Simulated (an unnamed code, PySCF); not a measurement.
Reaction (SMILES): CCCF → [CH2]CC + F atom (the C-F bond at the site shown breaks; other sites are not compared here)
Each molecule is optimised on its own at B3LYP-D3(BJ)/def2-TZVP (unnamed code), one conformer each, not searched for the lowest.
Geometry of the first species:
```
C
H 1 1.0935
H 1 1.0951 2 106.65
C 1 1.5122 2 108.61 3 -115.47
H 4 1.0922 1 111.64 2 58.60
H 4 1.0936 5 109.20 1 -123.78
F 4 1.4010 5 107.07 6 -115.46
C 1 1.5260 2 110.34 3 119.82
H 8 1.0902 1 110.82 2 62.56
H 8 1.0909 9 108.05 1 121.89
H 8 1.0927 9 107.88 10 116.36
```
Charge 0, spin multiplicity 1.

Property: bond dissociation energy (enthalpy at 298 K, with B3LYP-D3(BJ) rigid-rotor harmonic-oscillator terms from PySCF), in kcal/mol. Correlated levels leave the core frozen unless marked. UHF or UKS for open shells. No spin-orbit coupling. No relativistic terms. Basis-set limits of correlation are two-point, X^-3; Hartree-Fock from the larger set. The bracket is a focal-point correction in the basis named.

Level to compare with: RI-MP2/CBS(cc-pVTZ,cc-pVQZ)+[CCSD(T)-MP2]/cc-pVTZ (unnamed code), 114.7 kcal/mol. It is a level with limits of its own, and the differences hold the functionals' basis error too.

Question: Rank these functionals by how close they come to RI-MP2/CBS(cc-pVTZ,cc-pVQZ)+[CCSD(T)-MP2]/cc-pVTZ, closest first: HSE06/def2-TZVPD (unnamed code); wB97X-V/def2-TZVPD (unnamed code); r2SCANh/def2-TZVPD (unnamed code).

Answer: wB97X-V/def2-TZVPD (range-separated hybrid with VV10, 114.4 kcal/mol, difference -0.3), HSE06/def2-TZVPD (screened hybrid, 110.5 kcal/mol, difference -4.2), r2SCANh/def2-TZVPD (hybrid meta-GGA, 107.3 kcal/mol, difference -7.4)
